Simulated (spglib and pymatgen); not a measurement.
```cif
data_Cu2Nd4O8
_chemical_formula_sum 'Nd4 Cu2 O8'
_space_group_name_H-M_alt 'I4/mmm'
_space_group_IT_number 139
_space_group_name_Hall '-I 4 2'
_cell_length_a 3.94480
_cell_length_b 3.94480
_cell_length_c 12.25529
_cell_angle_alpha 90.000
_cell_angle_beta 90.000
_cell_angle_gamma 90.000
loop_
_atom_site_label
_atom_site_type_symbol
_atom_site_symmetry_multiplicity
_atom_site_Wyckoff_symbol
_atom_site_fract_x
_atom_site_fract_y
_atom_site_fract_z
_atom_site_occupancy
Nd1 Nd 4 e 0.00000 0.00000 0.35095 1
Cu1 Cu 2 a 0.00000 0.00000 0.00000 1
O1 O 4 d 0.00000 0.50000 0.25000 1
O2 O 4 c 0.00000 0.50000 0.00000 1
```

List the strongest reflections for Fe Kα radiation (λ = 1.93735 Å).

Simulated powder pattern, Fe Kα, λ = 1.93735 Å (kinematic, ideal powder, no thermal factors, no anomalous dispersion; the 30 strongest lines at most, above 1 %, up to 2θ = 90°):

```json
[
 {"2θ (°)": "29.90", "d (Å)": "3.755", "I/Imax (%)": "18", "hkl": "(101)"},
 {"2θ (°)": "36.86", "d (Å)": "3.064", "I/Imax (%)": "2.5", "hkl": "(004)"},
 {"2θ (°)": "39.92", "d (Å)": "2.838", "I/Imax (%)": "100", "hkl": "(103)"},
 {"2θ (°)": "40.64", "d (Å)": "2.789", "I/Imax (%)": "34", "hkl": "(110)"},
 {"2θ (°)": "55.46", "d (Å)": "2.082", "I/Imax (%)": "2.1", "hkl": "(105)"},
 {"2θ (°)": "56.02", "d (Å)": "2.063", "I/Imax (%)": "17", "hkl": "(114)"},
 {"2θ (°)": "56.62", "d (Å)": "2.043", "I/Imax (%)": "7.0", "hkl": "(006)"},
 {"2θ (°)": "58.83", "d (Å)": "1.972", "I/Imax (%)": "25", "hkl": "(200)"},
 {"2θ (°)": "67.39", "d (Å)": "1.746", "I/Imax (%)": "4.1", "hkl": "(211)"},
 {"2θ (°)": "71.48", "d (Å)": "1.658", "I/Imax (%)": "2.1", "hkl": "(204)"},
 {"2θ (°)": "72.00", "d (Å)": "1.648", "I/Imax (%)": "14", "hkl": "(116)"},
 {"2θ (°)": "73.47", "d (Å)": "1.620", "I/Imax (%)": "35", "hkl": "(213)"},
 {"2θ (°)": "74.51", "d (Å)": "1.600", "I/Imax (%)": "6.5", "hkl": "(107)"},
 {"2θ (°)": "78.44", "d (Å)": "1.532", "I/Imax (%)": "1.6", "hkl": "(008)"},
 {"2θ (°)": "85.14", "d (Å)": "1.432", "I/Imax (%)": "1.2", "hkl": "(215)"},
 {"2θ (°)": "86.11", "d (Å)": "1.419", "I/Imax (%)": "9.1", "hkl": "(206)"},
 {"2θ (°)": "87.98", "d (Å)": "1.395", "I/Imax (%)": "8.3", "hkl": "(220)"}
]
```

The structure is the DFT-relaxed one (GGA, GGA+U or r2SCAN) of Materials Project entry mp-4158. (spglib and pymatgen; tolerance 0.01 Å.)
